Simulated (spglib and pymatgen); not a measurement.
```yaml
crystal:
  lattice:
    - [7.48081, 0.00000, 0.00000]
    - [-3.74041, 6.47857, 0.00000]
    - [0.00000, 0.00000, 4.03478]
  atoms:
    - { symbol: Tm, position: [0.58914, 0.00000, 0.00000] }
    - { symbol: Tm, position: [0.41086, 0.41086, 0.00000] }
    - { symbol: Tm, position: [0.00000, 0.58914, 0.00000] }
    - { symbol: Mg, position: [0.24858, 0.00000, 0.50000] }
    - { symbol: Mg, position: [0.75142, 0.75142, 0.50000] }
    - { symbol: Mg, position: [0.00000, 0.24858, 0.50000] }
    - { symbol: Au, position: [0.33333, 0.66667, 0.50000] }
    - { symbol: Au, position: [0.66667, 0.33333, 0.50000] }
    - { symbol: Au, position: [0.00000, 0.00000, 0.00000] }
```

Convert this structure to an XYZ file.


```xyz
9
Lattice="7.4808 0.0000 0.0000 -3.7404 6.4786 0.0000 0.0000 0.0000 4.0348" Properties=species:S:1:pos:R:3 pbc="T T T"
Tm     4.4072     0.0000     0.0000
Tm     1.5368     2.6618     0.0000
Tm    -2.2036     3.8168     0.0000
Mg     1.8596     0.0000     2.0174
Mg     2.8106     4.8681     2.0174
Mg    -0.9298     1.6104     2.0174
Au     0.0000     4.3190     2.0174
Au     3.7404     2.1595     2.0174
Au     0.0000     0.0000     0.0000
```

Coordinates from mp-1206259 of the Materials Project (computed, not measured). Worked out with spglib and pymatgen to 0.01 Å.
